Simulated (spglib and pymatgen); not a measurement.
Consider the following.

```xyz
7
Lattice="-1.5119 1.5825 6.4685 1.5119 -1.5825 6.4685 1.5119 1.5825 -6.4685" Properties=species:S:1:pos:R:3 pbc="T T T"
Ta     1.5119     0.0000     0.0000
Mn     0.0000     0.0000     2.4285
Mn     0.0000     0.0000    10.5084
B      0.0000     0.0000     4.5922
B      0.0000     0.0000     8.3447
B      1.5119     0.0000     5.5483
B      0.0000     1.5825     0.9202
```

**Question.** Reduce this cell to its standard setting and name the space group.

**Answer.** Orthorhombic, point group mmm, Pearson symbol oI14; the primitive cell holds 7 atoms. Sites, in one of the equivalent choices of origin:

Space group Immm (No. 71); a = 3.0238 Å, b = 3.1650 Å, c = 12.9369 Å, α = β = γ = 90.00°

```csv
atom,site,symmetry,x,y,z
Ta,2b,mmm,0.5000,0.0000,0.0000
Mn,4i,mm2,0.0000,0.0000,0.1877
B,4i,mm2,0.0000,0.0000,0.3550
B,4j,mm2,0.0000,0.5000,0.0711
```

The structure is the DFT-relaxed one (GGA, GGA+U or r2SCAN) of Materials Project entry mp-1077930. By spglib and pymatgen, symprec 0.01 Å.
